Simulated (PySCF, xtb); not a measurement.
GeHF₂Br, SMILES [F][GeH]([F])[Br].

GFN2-xTB run with xtb at its own geometry gives an orbital gap of 6.08 eV and a dipole moment of 3.73 D.

Coordinates come from a B3LYP-D3(BJ)/def2-SVP optimisation. The structure was generated by enumeration, and PubChem lists no compound with its InChIKey, so it may never have been made.

Problem. What does PBE/def2-TZVPD in PySCF give? (An estimate is asked for; the answer gives what the named calculation found.)

Solution. gap 5.54 eV (levels -7.98 and -2.45 eV), dipole 2.08 D.
